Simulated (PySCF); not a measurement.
CH5AsF2Si, SMILES C[Si](F)(F)[AsH2].

Coordinates come from a B3LYP-D3(BJ)/def2-SVP optimisation. The structure was generated by enumeration, and PubChem lists no compound with its InChIKey, so it may never have been made.

These are TDDFT-CAM-B3LYP/def2-SVPD in PySCF values and carry that method's errors.

Vertical excitations. The molecule is in vacuum. State labels are in the subgroup Cs.

```
state  symmetry  energy (eV)  λ (nm)      f                                                             main pairs
-----  --------  -----------  ------  -----  ---------------------------------------------------------------------
S1           A"         6.48     191  0.011                                                       HOMO→LUMO+1 97 %
S2           A'         6.62     187  0.050                                                         HOMO→LUMO 90 %
S3           A'         7.24     171  0.382                                                       HOMO→LUMO+2 78 %
S4           A"         7.75     160  0.015                                                       HOMO→LUMO+4 86 %
S5           A'         8.01     155  0.029                                     HOMO−1→LUMO 60 %, HOMO→LUMO+3 20 %
S6           A'         8.12     153  0.107                   HOMO→LUMO+5 65 %, HOMO→LUMO+6 15 %, HOMO−1→LUMO 10 %
S7           A"         8.29     150  0.060                                                     HOMO−1→LUMO+1 75 %
S8           A'         8.35     148  0.108                  HOMO−1→LUMO+2 42 %, HOMO→LUMO+3 37 %, HOMO→LUMO+2 7 %
S9           A'         8.53     145  0.188                 HOMO−1→LUMO+2 40 %, HOMO→LUMO+3 27 %, HOMO−1→LUMO 19 %
S10          A'         8.97     138  0.016  HOMO→LUMO+6 39 %, HOMO→LUMO+7 38 %, HOMO→LUMO+5 9 %, HOMO→LUMO+10 6 %
T1           A'         5.72     217      0                                       HOMO→LUMO+2 77 %, HOMO→LUMO 15 %
T2           A"         5.74     216      0                                                       HOMO→LUMO+1 87 %
T3           A'         6.37     194      0                                       HOMO→LUMO 69 %, HOMO→LUMO+2 14 %
T4           A"         6.90     180      0                  HOMO−1→LUMO+1 50 %, HOMO→LUMO+4 34 %, HOMO→LUMO+1 8 %
```
Triplets are in the Tamm–Dancoff approximation, which puts them higher than full response would, so one can lie above its singlet here.
